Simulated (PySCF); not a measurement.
Gas-phase reaction: 3 GeH2F2 + 2 HO2 + HF ⇌ 3 GeH3F + 4 FO

Computed with PySCF and rigid-rotor harmonic-oscillator thermochemistry at 1 bar. † marks an energy on the PBE0/def2-TZVP geometry and frequencies; other levels use their own. Open shells (unrestricted): HO2 (multiplicity 2), FO (multiplicity 2); the rest are closed-shell singlets. Spin-orbit splitting is ignored; it lowers the true energy and changes the entropy of FO. Ge: all electrons, no relativistic terms. GeH2F2: computed as isolated molecules; such fragments, hydroxides, amides, oligomers or adducts are transient or little studied in the gas.

```tsv
level	ΔH°(298 K), kJ
BLYP/def2-TZVP†	1544
M06-2X/def2-TZVP†	1736
PBE/def2-SVP	(withheld)
LDA/def2-TZVP†	(withheld)
ωB97M-V/def2-TZVP†	1640
ωB97X-V/def2-TZVP†	(withheld)
```

Question: What belongs in the gaps?

Answer: 
- PBE/def2-SVP, ΔH°(298 K), kJ: 1534
- LDA/def2-TZVP†, ΔH°(298 K), kJ: 1706
- ωB97X-V/def2-TZVP†, ΔH°(298 K), kJ: 1619
